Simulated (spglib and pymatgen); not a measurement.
```cif
data_B3Be6Cs3F6O9
_chemical_formula_sum 'Cs3 Be6 B3 O9 F6'
_space_group_name_H-M_alt 'R32 :H'
_space_group_IT_number 155
_space_group_name_Hall 'R 3 2"'
_cell_length_a 4.48253
_cell_length_b 4.48253
_cell_length_c 22.11554
_cell_angle_alpha 90.000
_cell_angle_beta 90.000
_cell_angle_gamma 120.000
loop_
_atom_site_label
_atom_site_type_symbol
_atom_site_symmetry_multiplicity
_atom_site_Wyckoff_symbol
_atom_site_fract_x
_atom_site_fract_y
_atom_site_fract_z
_atom_site_occupancy
Cs1 Cs 3 a 0.00000 0.00000 0.00000 1
Be1 Be 6 c 0.00000 0.00000 0.19193 1
B1 B 3 b 0.00000 0.00000 0.50000 1
O1 O 9 e 0.30866 0.30866 0.50000 1
F1 F 6 c 0.00000 0.00000 0.26238 1
```

Which lines does a powder of this crystal give with Co Kα radiation (λ = 1.79026 Å)?

Simulated powder pattern, Co Kα, λ = 1.79026 Å (kinematic, ideal powder, no thermal factors, no anomalous dispersion; the 30 strongest lines at most, above 1 %, up to 2θ = 90°):

```
2θ (°)  d (Å)  I/Imax (%)          hkl
------  -----  ----------  -----------
13.95   7.372          23       (0003)
27.08   3.824          65   (1 0 -1 1)
28.11   3.686          39       (0006)
28.29   3.663          36   (0 1 -1 2)
32.73   3.177         100   (1 0 -1 4)
35.73   2.918          30   (0 1 -1 5)
42.85   2.450          24   (1 0 -1 7)
46.85   2.252          29   (0 1 -1 8)
47.08   2.241          31   (1 1 -2 0)
49.35   2.144          42   (1 1 -2 3)
55.15   1.934          12   (0 2 -2 1)
55.53   1.922          10  (1 0 -1 10)
55.73   1.915          12   (1 1 -2 6)
58.12   1.843         7.6   (0 0 0 12)
58.52   1.831          15   (0 2 -2 4)
60.18   1.785          12  (0 1 -1 11)
60.48   1.777         8.4   (2 0 -2 5)
65.44   1.656          13   (1 1 -2 9)
65.54   1.654         8.1   (0 2 -2 7)
68.60   1.589         7.6   (2 0 -2 8)
75.38   1.464         9.0   (2 1 -3 1)
75.96   1.455         4.8   (1 2 -3 2)
77.93   1.424         9.5  (1 1 -2 12)
78.28   1.418          14   (2 1 -3 4)
79.74   1.396         6.3  (2 0 -2 11)
80.00   1.393         7.5   (1 2 -3 5)
84.54   1.331         7.8   (2 1 -3 7)
86.85   1.302         5.2  (1 0 -1 16)
87.37   1.296         8.6   (1 2 -3 8)
87.54   1.294         8.9   (3 0 -3 0)
```

The structure is the DFT-relaxed one (GGA, GGA+U or r2SCAN) of Materials Project entry mp-553342. Analysis: spglib and pymatgen, 0.01 Å.
